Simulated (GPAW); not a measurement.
## How all numerical settings together moves the magnetism of 1 ML Co on Ag(001), 1 substrate layers

Two starts of 1 ML Co on Ag(001), 1 substrate layers are run at each rung of all numerical settings together. Which rung is enough?

Main program and level: GPAW 26.7.0; revPBE; plane waves with GPAW's PAW setups, scalar-relativistic.

### 1. Starting point

The cell holds 2 atoms: 1 Ag and 1 Co. Cell: a = 2.889 Å, b = 2.889 Å, c = 15.757 Å, α = 90.0°, β = 90.0°, γ = 90.0°. pseudomorphic film on the substrate's lattice, hard-sphere layer spacings, unrelaxed, 14 A of vacuum. Vacuum lies along c.

### 2. Rung 1 (280 eV, mesh 4×4×1), start ferro +

Several settings change at once from rung to rung, from a quick look to a careful run; the headings and inputs name them.

order1.py

```python
import json
import numpy as np
from ase import Atoms
from ase.parallel import paropen, parprint
from gpaw import GPAW

atoms = Atoms(['Ag', 'Co'],
    cell=[[2.888885, 0.0, 0.0],
         [0.0, 2.888885, 0.0],
         [0.0, 0.0, 15.757041]],
    scaled_positions=[[0.0, 0.0, 0.444246],
         [0.5, 0.5, 0.555754]],
    pbc=True,
    magmoms=[0.0, 2.0])
atoms.calc = GPAW(mode={'name': 'pw', 'ecut': 280},
    xc='revPBE',
    kpts={'size': (4, 4, 1), 'gamma': True},
    occupations={'name': 'fermi-dirac', 'width': 0.2},
    convergence={'density': 1e-05, 'energy': 1e-05},
    maxiter=200,
    symmetry={'tolerance': 1e-4},
    txt='order1.txt')
e = atoms.get_potential_energy(force_consistent=True)
res = {'free_energy': e, 'energy_sigma0': atoms.get_potential_energy(), 'fermi_energy': atoms.calc.get_fermi_level()}
res['moments'] = atoms.get_magnetic_moments().tolist()
res['total'] = atoms.get_magnetic_moment()
parprint('site moments (muB):', np.round(res['moments'], 3))
parprint(f"total moment: {res['total']:.3f} muB")
parprint(f'free energy: {e:.6f} eV')
atoms.calc.write('order1.gpw')
with paropen('results.json', 'w') as f:
    json.dump(res, f)
```

Command:

```
$ OMP_NUM_THREADS=1 mpirun -n 2 gpaw python order1.py > order1.log
```

Numbers of over 12 decimals in the logs are rounded to 6 here.

The log of the run:

```text
site moments (muB): [-0.022  1.818]
total moment: 1.788 muB
free energy: -7.462378 eV

--- order1.txt ---
Input parameters:
  mode=PW(ecut=280),
  convergence={'density': 1e-05, 'energy': 1e-05},
  kpts=MonkhorstPack(size=(4, 4, 1), gamma=True),
  maxiter=200,
  occupations=Occupations(name='fermi-dirac', width=0.2),
  symmetry=Symmetry(tolerance=0.0001),
  xc=XC(name='revPBE')

Diagonalizing LCAO Hamiltonian
Converting LCAO to pw mode
   .------.
  /|      |
 * |      |
 | |      |
 | |      |
 | |      |
 | |      |
 | |      |
 | |      |
 | | Co   |
 | |      |
 | |      |
 | |      |
 Ag|      |
 | |      |
 | |      |
 | |      |
 | |      |
 | |      |
 | .------.
 |/      /
 *------*

Atoms  # Å, Bohr magnetons
|   | symbol |        x |        y |        z |    initial magnetic moments |
|---|--------|----------|----------|----------|-----------------------------|
| 0 |     Ag | 0.000000 | 0.000000 | 7.000002 | ( 0.0000,  0.0000,  0.0000) |
| 1 |     Co | 1.444443 | 1.444443 | 8.757039 | ( 0.0000,  0.0000,  2.0000) |

Unit cell  # Å
| periodic |        x |        y |         z |   lengths |    angles |
|----------|----------|----------|-----------|-----------|-----------|
|      yes | 2.888885 | 0.000000 |  0.000000 |  2.888885 | 90.000000 |
|      yes | 0.000000 | 2.888885 |  0.000000 |  2.888885 | 90.000000 |
|      yes | 0.000000 | 0.000000 | 15.757041 | 15.757041 | 90.000000 |

Number of symmetries: 8

BZ-sampling:
  Number of BZ points: 16
  Number of IBZ points: 6

  Monkhorst-Pack size: [4, 4, 1]
  Monkhorst-Pack shift: [0.125, 0.125, 0.0]

Plane wave coefficients: 1444
Cutoff: 280.0 eV

Spin-components: 2 (collinear spins)
Bands:           21
Projectors:      12
Spin-degeneracy: 1
Datatype:        complex128

Parallelization:
  kpt:    2
  domain: 1
  band:   1

Density:
  Valence electrons: 26.0
  Components: 2
  Grid points: [12 12 63]
  Charge: 0.0  # |e|

Potential:
  Grid points: [12 12 63]

[... setups left out ...]
Reference energy: -182510.529241  # eV

eigensolver:
  PPCG
  Converge bands: occupied
  niter=2

density mixing:
  MSR1-Mixer
  Pratt-step length: 0.05
  Maximum mixing coefficient: 0.75
  Old densities: 10
  SVD Regularization: 0.005
  Good broyden scale: 1.0
  Trust region scale: 1.0
  Backstep threshold: 4.0
  History deletion threshold: 6.0
  Fourier metric: weight=20.0, sigma=0.015

occupation numbers:
  Fermi-Dirac:
    width: 0.2000  # eV

poisson solver:
  ecut: 2240.0  # eV

xc functional:
  name: revPBE with 2 nearest neighbor stencil

convergence criteria:
- Maximum integral of absolute [dens]ity change: 1e-05 electrons / valence electron
- Maximum [total energy] change in last 3 cyles: 1e-05 eV / valence electron
- Maximum integral of absolute [eigenst]ate change: 4e-08 eV^2 / valence electron
maximum number of iterations: 200

SCF iterations
|iter     |      energy | eigst |  dens |  magmom |
|---------|-------------|-------|-------|---------|
|iter:   1|       0s |  -10.121386 | -0.41 |       |  +2.0027|
|iter:   2|       0s |   -7.493171 | -1.23 | -0.69 |  +1.9442|
|iter:   3|       0s |   -7.326748 | -2.35 | -1.17 |  +1.9165|
|iter:   4|       1s |   -7.200152 | -2.16 | -1.34 |  +1.8835|
|iter:   5|       1s |   -7.203991 | -2.85 | -1.63 |  +1.8650|
|iter:   6|       1s |   -7.222870 | -3.33 | -1.76 |  +1.8324|
|iter:   7|       1s |   -7.244676 | -3.55 | -1.94 |  +1.7931|
|iter:   8|       2s |   -7.250821 | -3.97 | -2.33 |  +1.7829|
|iter:   9|       2s |   -7.255340 | -4.10 | -2.49 |  +1.7858|
|iter:  10|       2s |   -7.255496 | -4.86 | -2.77 |  +1.7883|
|iter:  11|       3s |   -7.255759 | -5.26 | -2.94 |  +1.7895|
|iter:  12|       3s |   -7.255886 | -6.15 | -3.43 |  +1.7885|
|iter:  13|       3s |   -7.256034 | -5.84 | -3.70 |  +1.7868|
|iter:  14|       3s |   -7.256122c| -6.06 | -3.83 |  +1.7866|
|iter:  15|       4s |   -7.256176c| -6.39 | -3.99 |  +1.7871|
|iter:  16|       4s |   -7.256182c| -7.67c| -4.36 |  +1.7874|
|iter:  17|       4s |   -7.256192c| -7.69c| -4.63 |  +1.7878|
|iter:  18|       4s |   -7.256198c| -7.99c| -5.02c|  +1.7879|

Converged in 18 steps
Energy contributions relative to reference atoms: (reference = -182510.529241)

Energy contributions:
  Kinetic:           7.501792
  Coulomb:          -7.923779
  Zero:              1.187895
  External:          0.000000
  Xc:               -7.815927
  Entropy:          -0.412360
  Spinorbit:         0.000000
  ----------------------------
  Free energy:      -7.462378
  Extrapolated:     -7.256198

dipole moment: (-9.015842, -9.015842, -0.013136)  # |e|*Ang

Total magnetic moment: (0.000000, 0.000000, 1.787864)

Local magnetic moments
|        x |        y |         z |
|----------|----------|-----------|
| 0.000000 | 0.000000 | -0.021958 |  # Ag   0
| 0.000000 | 0.000000 |  1.817526 |  # Co   1

Fermi level: -1.292
Eigenvalues  # (at kpt = [0.000, 0.000, 0.000])
| band index |      eig [eV] | occ [0-1] |      eig [eV] | occ [0-1] |
|------------|---------------|-----------|---------------|-----------|
|          0 |       -56.694 |     1.000 |       -56.685 |     1.000 |
|        ... |               |           |               |           |
|          6 |        -5.160 |     1.000 |        -5.102 |     1.000 |
|          7 |        -5.160 |     1.000 |        -5.102 |     1.000 |
|          8 |        -4.671 |     1.000 |        -4.630 |     1.000 |
|          9 |        -3.785 |     1.000 |        -3.001 |     1.000 |
|         10 |        -3.597 |     1.000 |        -2.646 |     0.999 |
|         11 |        -3.009 |     1.000 |        -1.427 |     0.663 |
|         12 |        -2.887 |     1.000 |        -1.085 |     0.261 |
|         13 |        -2.887 |     1.000 |        -1.085 |     0.261 |
|         14 |        -2.587 |     0.998 |        -0.552 |     0.024 |
|         15 |         0.369 |     0.000 |         0.467 |     0.000 |
|         16 |         2.688 |     0.000 |         2.722 |     0.000 |
|         17 |         2.900 |     0.000 |         2.973 |     0.000 |
|         18 |         4.880 |     0.000 |         4.921 |     0.000 |
|         19 |         5.830 |     0.000 |         5.910 |     0.000 |
|         20 |         9.057 |     0.000 |         9.104 |     0.000 |

No gap
No difference between direct/indirect transitions
```

The job ended after 7 s (2 MPI ranks of Arm Neoverse V2, shared host; peak memory 0.35 GiB).

Numbers from this step:

```
magnetization  : 1.788 μB
final state    : ferromagnetic
largest moment : 1.818 μB
```

After 18 cycles the largest moment stands at 1.82 μB.

### 3. Rung 1 (280 eV, mesh 4×2×1), start antiferro q=(0,1/2,0) +-

The second start gives the energy difference between the two end states, the quantity that is followed up the ladder. Its q is in fractions of the reciprocal vectors of the first run's cell.

order2.py

```python
import json
import numpy as np
from ase import Atoms
from ase.parallel import paropen, parprint
from gpaw import GPAW

atoms = Atoms(['Ag', 'Ag', 'Co', 'Co'],
    cell=[[2.888885, 0.0, 0.0],
         [0.0, 5.77777, 0.0],
         [0.0, 0.0, 15.757041]],
    scaled_positions=[[0.0, 0.0, 0.444246],
         [0.0, 0.5, 0.444246],
         [0.5, 0.25, 0.555754],
         [0.5, 0.75, 0.555754]],
    pbc=True,
    magmoms=[0.0, 0.0, 2.0, -2.0])
atoms.calc = GPAW(mode={'name': 'pw', 'ecut': 280},
    xc='revPBE',
    kpts={'size': (4, 2, 1), 'gamma': True},
    occupations={'name': 'fermi-dirac', 'width': 0.2},
    convergence={'density': 1e-05, 'energy': 1e-05},
    maxiter=200,
    symmetry={'tolerance': 1e-4},
    txt='order2.txt')
e = atoms.get_potential_energy(force_consistent=True)
res = {'free_energy': e, 'energy_sigma0': atoms.get_potential_energy(), 'fermi_energy': atoms.calc.get_fermi_level()}
res['moments'] = atoms.get_magnetic_moments().tolist()
res['total'] = atoms.get_magnetic_moment()
parprint('site moments (muB):', np.round(res['moments'], 3))
parprint(f"total moment: {res['total']:.3f} muB")
parprint(f'free energy: {e:.6f} eV')
atoms.calc.write('order2.gpw')
with paropen('results.json', 'w') as f:
    json.dump(res, f)
```

Command:

```
$ OMP_NUM_THREADS=1 mpirun -n 2 gpaw python order2.py > order2.log
```

The log of the run:

```text
site moments (muB): [ 0.    0.    1.79 -1.79]
total moment: 0.000 muB
free energy: -14.775300 eV

--- order2.txt ---
Input parameters:
  mode=PW(ecut=280),
  convergence={'density': 1e-05, 'energy': 1e-05},
  kpts=MonkhorstPack(size=(4, 2, 1), gamma=True),
  maxiter=200,
  occupations=Occupations(name='fermi-dirac', width=0.2),
  symmetry=Symmetry(tolerance=0.0001),
  xc=XC(name='revPBE')

Diagonalizing LCAO Hamiltonian
Converting LCAO to pw mode
     .------.
    /|      |
   / |      |
  /  |      |
 *   |      |
 |   |      |
 |   |      |
 |   |      |
 |   |      |
 |   | Co   |
 |   |      |
 |   Co     |
 |   |      |
 | Ag|      |
 |   |      |
 Ag  |      |
 |   |      |
 |   |      |
 |   |      |
 |   .------.
 |  /      /
 | /      /
 |/      /
 *------*

Atoms  # Å, Bohr magnetons
|   | symbol |        x |        y |        z |    initial magnetic moments |
|---|--------|----------|----------|----------|-----------------------------|
| 0 |     Ag | 0.000000 | 0.000000 | 7.000002 | ( 0.0000,  0.0000,  0.0000) |
| 1 |     Ag | 0.000000 | 2.888885 | 7.000002 | ( 0.0000,  0.0000,  0.0000) |
| 2 |     Co | 1.444443 | 1.444443 | 8.757039 | ( 0.0000,  0.0000,  2.0000) |
| 3 |     Co | 1.444443 | 4.333328 | 8.757039 | ( 0.0000,  0.0000, -2.0000) |

Number of symmetries: 2

BZ-sampling:
  Number of BZ points: 8
  Number of IBZ points: 6

  Monkhorst-Pack size: [4, 2, 1]
  Monkhorst-Pack shift: [0.125, 0.25, 0.0]

Plane wave coefficients: 2852
Cutoff: 280.0 eV

Spin-components: 2 (collinear spins)
Bands:           36
Projectors:      24
Spin-degeneracy: 1
Datatype:        complex128

Parallelization:
[...]
|iter:  26|      22s |  -14.305716c| -7.94c| -5.17c|  +0.0000|

Converged in 26 steps
Energy contributions relative to reference atoms: (reference = -365021.058482)

Energy contributions:
  Kinetic:          16.745224
  Coulomb:         -17.201773
  Zero:              2.372184
  External:          0.000000
  Xc:              -15.751767
  Entropy:          -0.939167
  Spinorbit:         0.000000
  ----------------------------
  Free energy:     -14.775300
  Extrapolated:    -14.305716

dipole moment: (-18.032586, -18.032591, -0.016195)  # |e|*Ang

Total magnetic moment: (0.000000, 0.000000, 0.000007)

Local magnetic moments
|        x |        y |         z |
|----------|----------|-----------|
| 0.000000 | 0.000000 |  0.000000 |  # Ag   0
| 0.000000 | 0.000000 |  0.000000 |  # Ag   1
| 0.000000 | 0.000000 |  1.790286 |  # Co   2
| 0.000000 | 0.000000 | -1.790282 |  # Co   3

Fermi level: -1.259
Eigenvalues  # (at kpt = [0.000, 0.000, 0.000])
| band index |      eig [eV] | occ [0-1] |      eig [eV] | occ [0-1] |
|------------|---------------|-----------|---------------|-----------|
|          0 |       -56.698 |     1.000 |       -56.698 |     1.000 |
|        ... |               |           |               |           |
|         18 |        -3.530 |     1.000 |        -3.530 |     1.000 |
|         19 |        -3.227 |     1.000 |        -3.227 |     1.000 |
|         20 |        -2.966 |     1.000 |        -2.966 |     1.000 |
|         21 |        -2.844 |     1.000 |        -2.844 |     1.000 |
[...]
|         31 |         2.095 |     0.000 |         2.095 |     0.000 |
|         32 |         2.130 |     0.000 |         2.130 |     0.000 |
|         33 |         2.694 |     0.000 |         2.694 |     0.000 |
|        ... |               |           |               |           |
|         35 |         4.895 |     0.000 |         4.895 |     0.000 |

No gap
No difference between direct/indirect transitions
```

Wall time 25 s (2 MPI ranks); peak memory 0.42 GiB.

Spin moment in the augmentation sphere by atom:

| atom | spin moment in the augmentation sphere (μB) |
| --- | --- |
| Ag1 | 0.00 |
| Ag2 | 0.00 |
| Co3 | 1.79 |
| Co4 | -1.79 |

Read from the output:

```yaml
magnetization: 0 μB
final_state: antiferromagnetic
```

This start lies +74.7 meV a seeded atom from the first; its largest moment is 1.79 μB.

### 4. Rung 2 (380 eV, mesh 6×6×1), start ferro +

order1.py is the script of step 2 with these lines changed:

```diff
@@ -14,6 +14,6 @@
     magmoms=[0.0, 2.0])
-atoms.calc = GPAW(mode={'name': 'pw', 'ecut': 280},
+atoms.calc = GPAW(mode={'name': 'pw', 'ecut': 380},
     xc='revPBE',
-    kpts={'size': (4, 4, 1), 'gamma': True},
-    occupations={'name': 'fermi-dirac', 'width': 0.2},
+    kpts={'size': (6, 6, 1), 'gamma': True},
+    occupations={'name': 'fermi-dirac', 'width': 0.15},
     convergence={'density': 1e-05, 'energy': 1e-05},
```

Command:

```
$ OMP_NUM_THREADS=1 mpirun -n 2 gpaw python order1.py > order1.log
```

The log of the run:

```text
site moments (muB): [-0.007  1.904]
total moment: 1.909 muB
free energy: -7.765637 eV

--- order1.txt ---
Input parameters:
  mode=PW(ecut=380),
  convergence={'density': 1e-05, 'energy': 1e-05},
  kpts=MonkhorstPack(size=(6, 6, 1), gamma=True),
  maxiter=200,
  occupations=Occupations(name='fermi-dirac', width=0.15),
  symmetry=Symmetry(tolerance=0.0001),
  xc=XC(name='revPBE')

Diagonalizing LCAO Hamiltonian
[...]
|          8 |        -4.630 |     1.000 |        -4.569 |     1.000 |
|          9 |        -3.857 |     1.000 |        -2.965 |     1.000 |
[...]
|         17 |         2.967 |     0.000 |         3.018 |     0.000 |
|         18 |         4.976 |     0.000 |         4.999 |     0.000 |
|         19 |         5.914 |     0.000 |         5.983 |     0.000 |
|         20 |         9.130 |     0.000 |         9.162 |     0.000 |

No gap
No difference between direct/indirect transitions

[key lines of the parts left out:]
Free energy:      -7.765637
Converged in 21 steps
dipole moment: (-9.013762, -9.013762, -0.013604)  # |e|*Ang
Fermi level: -1.296
```

Elapsed: 14 s, on 2 MPI ranks; peak memory 0.39 GiB; 27 s of CPU time.

Read from the output:

* magnetization: 1.909 μB
* final state: ferromagnetic
* largest moment: 1.904 μB

The largest moment moves by +0.09 μB from rung 1, at 1.9 times its CPU time.

### 5. Rung 2 (380 eV, mesh 6×3×1), start antiferro q=(0,1/2,0) +-

order2.py is the script of step 3 with these lines changed:

```diff
@@ -16,6 +16,6 @@
     magmoms=[0.0, 0.0, 2.0, -2.0])
-atoms.calc = GPAW(mode={'name': 'pw', 'ecut': 280},
+atoms.calc = GPAW(mode={'name': 'pw', 'ecut': 380},
     xc='revPBE',
-    kpts={'size': (4, 2, 1), 'gamma': True},
-    occupations={'name': 'fermi-dirac', 'width': 0.2},
+    kpts={'size': (6, 3, 1), 'gamma': True},
+    occupations={'name': 'fermi-dirac', 'width': 0.15},
     convergence={'density': 1e-05, 'energy': 1e-05},
```

Command:

```
$ OMP_NUM_THREADS=1 mpirun -n 2 gpaw python order2.py > order2.log
```

The log of the run:

```text
site moments (muB): [ 0.     0.     1.885 -1.885]
total moment: 0.000 muB
free energy: -15.345898 eV

--- order2.txt ---
Input parameters:
  mode=PW(ecut=380),
  convergence={'density': 1e-05, 'energy': 1e-05},
  kpts=MonkhorstPack(size=(6, 3, 1), gamma=True),
  maxiter=200,
  occupations=Occupations(name='fermi-dirac', width=0.15),
  symmetry=Symmetry(tolerance=0.0001),
  xc=XC(name='revPBE')

[...]
|         21 |        -2.834 |     1.000 |        -2.834 |     1.000 |
[...]
|         31 |         2.099 |     0.000 |         2.099 |     0.000 |
|         32 |         2.177 |     0.000 |         2.177 |     0.000 |
|         33 |         2.800 |     0.000 |         2.800 |     0.000 |
|        ... |               |           |               |           |
|         35 |         4.981 |     0.000 |         4.981 |     0.000 |

No gap
No difference between direct/indirect transitions

[key lines of the parts left out:]
Free energy:     -15.345898
Converged in 34 steps
dipole moment: (-18.029680, -18.029708, -0.005837)  # |e|*Ang
Fermi level: -1.242
```

The job ended after 62 s (2 MPI ranks; peak memory 0.5 GiB).

Read from the output:

- magnetization: 0 μB
- final state: antiferromagnetic
- largest moment: 1.885 μB

This start lies +92.7 meV a seeded atom from the first, a change of +18.0 meV since rung 1; its largest moment is 1.89 μB.

### 6. Rung 3 (500 eV, mesh 8×8×1), start ferro +

order1.py is the script of step 4 with these lines changed:

```diff
@@ -14,6 +14,6 @@
     magmoms=[0.0, 2.0])
-atoms.calc = GPAW(mode={'name': 'pw', 'ecut': 380},
+atoms.calc = GPAW(mode={'name': 'pw', 'ecut': 500},
     xc='revPBE',
-    kpts={'size': (6, 6, 1), 'gamma': True},
-    occupations={'name': 'fermi-dirac', 'width': 0.15},
+    kpts={'size': (8, 8, 1), 'gamma': True},
+    occupations={'name': 'fermi-dirac', 'width': 0.1},
     convergence={'density': 1e-05, 'energy': 1e-05},
```

Command:

```
$ OMP_NUM_THREADS=1 mpirun -n 2 gpaw python order1.py > order1.log
```

The log of the run:

```text
site moments (muB): [-0.017  1.9  ]
total moment: 1.860 muB
free energy: -8.043001 eV

--- order1.txt ---
Input parameters:
  mode=PW(ecut=500),
  convergence={'density': 1e-05, 'energy': 1e-05},
  kpts=MonkhorstPack(size=(8, 8, 1), gamma=True),
  maxiter=200,
  occupations=Occupations(name='fermi-dirac', width=0.1),
  symmetry=Symmetry(tolerance=0.0001),
  xc=XC(name='revPBE')

Diagonalizing LCAO Hamiltonian
[...]
|          7 |        -5.053 |     1.000 |        -4.999 |     1.000 |
|          8 |        -4.574 |     1.000 |        -4.514 |     1.000 |
[...]
|         17 |         2.961 |     0.000 |         3.022 |     0.000 |
|         18 |         5.035 |     0.000 |         5.048 |     0.000 |
|         19 |         5.936 |     0.000 |         6.019 |     0.000 |
|         20 |         9.155 |     0.000 |         9.182 |     0.000 |

No gap
No difference between direct/indirect transitions

[key lines of the parts left out:]
Free energy:      -8.043001
Converged in 45 steps
dipole moment: (-9.009868, -9.009868, -0.000242)  # |e|*Ang
Fermi level: -1.229
```

The job ended after 49 s (2 MPI ranks; peak memory 0.45 GiB; 99 s of CPU time).

Numbers from this step:

```yaml
magnetization: 1.860 μB
final_state: ferromagnetic
largest_moment: 1.900 μB
```

The largest moment is that of rung 2, at 3.6 times its CPU time.

(Continued in part 2 of 2.)

[Logs and program files are shortened in this print: banners, set-up blocks, solver, clock and traceback lines can be left out without a mark of their own.]

[Logs are printed without paths, hosts, clocks, repeated set-up lines and the standing remarks that a program may print on its own settings, such as how far it seeks lower states.]

[Hosts, paths, dates, database ids (printed as entryN), source tags and the programs' standing remarks are cut or masked in the printed files.]

[Where a cell is said to come from a database of computed structures, the database is the Materials Project.]
